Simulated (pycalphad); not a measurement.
All values are pycalphad results on the COST 507 light-alloy database (1999) (1 atm), not direct measurements. No gas phase is included, though pure Zn would boil below 1450 K. The database dates from 1999; later assessments differ in places, in temperatures and in the compounds included. Kinetics are ignored, which matters at the lower temperatures.

How does the equilibrium phase assembly of Zn-55.85Cu (wt.%) change on cooling from 1450 K to 350 K?


```csv
T (K),phases above,phases below
1158.6,LIQUID,BCC_A2 + LIQUID
1151.7,BCC_A2 + LIQUID,BCC_A2
814.0,BCC_A2,BCC_A2 + FCC_A1
710.0,BCC_A2 + FCC_A1,BCC_B2 + FCC_A1
```
Changes were sought between steps of 20 K, so a narrower field can be missed.

FCC_A1 is fcc; BCC_A2 is bcc; BCC_B2 is ordered bcc (B2).
